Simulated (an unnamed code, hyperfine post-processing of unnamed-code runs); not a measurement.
# A contact shift by hand: 31P in Li3FeP2O8

A spin-polarised calculation (DFT, PBEsol+U, plane-wave PAW, default files (PAW set soft_2), collinear spin, scalar-relativistic; the unnamed code) with all Fe moments parallel (S = 2.5 each) puts a spin density ρ↑ − ρ↓ of 0.2063 e/Å³, counted along the moments, at one P nucleus (3 Fe through links of 126 to 129° (3)). Take g = 2, spin-only moments and Θ = 0 K (a pure Curie law); γ/2π of 31P is 17.2515 MHz/T.

**Task.** Find the contact field, the hyperfine constant and the contact shift at 320 K and 250 K, supposing that the crystal is a paramagnet with these local moments at both.

1. A spin density ρ_s carries a moment density μB ρ_s, and the contact field is B_c = (2μ₀/3) μB ρ_s. For 1 e/Å³ that is 7.769 T, so B_c = 1.603 T.

2. With H = A S·I summed over the ions, A = γB_c/(2πS) = 17.2515 × 1.603 / 2.5 = 11.1 MHz.

3. In a field B0 the paramagnet reaches only a fraction of saturation, M/M_sat = g μB (S + 1) B0 / [3 k_B (T − Θ)]. At 320 K this is 4.8979e-03 per tesla, or 3.45 % at 7.05 T.

4. The shift is that fraction of B_c over B0, so B0 drops out: δ = 1.603 × 4.8979e-03 × 10⁶ = 7850 ppm at 320 K.

5. At 250 K it scales by (320 − Θ)/(250 − Θ) = 1.280, to 10000 ppm.

6. The sign says that the spin at the nucleus is parallel to the Fe moments, as where half-filled orbitals delocalise onto the site. Over this level and the 2 others of the session's ladder with the same moment and an open gap (any hybrids aside), the field runs from 1.45 to 1.64 T. Spin flips in this cell gave a rough Θ of -72 K, not relied on, which would scale the first shift by 0.82. Orbital and pseudocontact parts are not included.

Measured cost of this study's runs, whether or not they are used above (unnamed code, Li3FeP2O8, 28 atoms), all on 8 threads of Intel Xeon 6975P-C (Granite Rapids), shared host:

| run | level | k-mesh | cutoff | runs | wall time |
| --- | --- | --- | --- | --- | --- |
| relaxation of atoms and fields at the nuclei | PBEsol+U, spin-polarised | 4×3×2 | 420 eV | 1 | 28 s |
| SCF and fields at the nuclei | PBEsol+U, spin-polarised | 4×4×2 | 420 eV | 4 | 16 to 22 s each |
| SCF and fields at the nuclei | r2SCAN+U, spin-polarised | 4×4×2 | 500 eV | 1 | 34 s |
| SCF and fields at the nuclei (altered settings) | PBEsol+U, spin-polarised | 4×4×2 | 800 eV | 1 | 55 s |

[Hosts, paths, dates, database ids (printed as entryN), source tags and the programs' standing remarks are cut or masked in the printed files.]
